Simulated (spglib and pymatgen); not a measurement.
```yaml
crystal:
  lattice:
    - [4.08461, 0.00000, 0.00000]
    - [-2.04230, 3.53738, 0.00000]
    - [0.00000, 0.00000, 4.03332]
  atoms:
    - { symbol: Gd, position: [0.66667, 0.33333, 0.00000] }
    - { symbol: Si, position: [0.33333, 0.66667, 0.50000] }
    - { symbol: Cu, position: [0.00000, 0.00000, 0.50000] }
```

Give the reciprocal lattice vectors (with 2π) and the volume of the Brillouin zone.

rows in 1/Å:
```
1.5383  0.8881  0.0000
0.0000  1.7762  0.0000
0.0000  0.0000  1.5578
```

Zone volume 4.256 Å⁻³.

How many irreducible k-points remain of a Γ-centred 6×6×6 mesh, with time reversal?

28 of 216.

Structure: Materials Project mp-1224712, relaxed with DFT. By spglib and pymatgen, symprec 0.01 Å.
